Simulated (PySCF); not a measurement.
Gas-phase reaction: ZnBr2 + 4 H ⇌ ZnH2 + 2 HBr

Method: PySCF energies plus ideal-gas RRHO corrections (1 bar). † marks an energy on the PBE0/def2-TZVP geometry and frequencies; other levels use their own. MP2 freezes the core. 6-31G* has spherical d functions here. Open shells (unrestricted): H (multiplicity 2); the rest are closed-shell singlets. Br, Zn: all electrons, no relativistic terms. ZnH2: computed as isolated molecules; such fragments, hydroxides, amides, oligomers or adducts are transient or little studied in the gas. MP2 isn't extrapolated to the basis-set limit; its ΔH°(298 K) is -501.1 kJ in def2-SVP and -561.7 kJ in def2-TZVPP. The harmonic model lacks anharmonicity and excited electronic states, which grow with temperature; levels with a mode under 35 cm⁻¹ are left out. Soft modes under 120 cm⁻¹ make the harmonic entropy rough for ZnBr2.

```tsv
level	ΔE electronic, kJ	ΔH°(298 K), kJ	ΔS°(298 K), J/K	ΔG°(1400 K), kJ
HF/6-31G*	-368	-323	-162	-54
M06-2X/def2-TZVP†	-600	-555	-161	-287
MP2/def2-TZVPP†	-606	-562	-161	-294
PBE/def2-TZVP†	-631	-587	-161	-319
PBE0/def2-SVP†	-604	-560	-161	-292
PBE0/def2-TZVP	-616	-571	-161	-304
r2SCAN/def2-TZVP†	-634	-589	-161	-322
LDA/def2-TZVP†	-713	-668	-161	-400
```
ΔH° is lowest at LDA/def2-TZVP† and highest at HF/6-31G*. No reference value is set beside these.
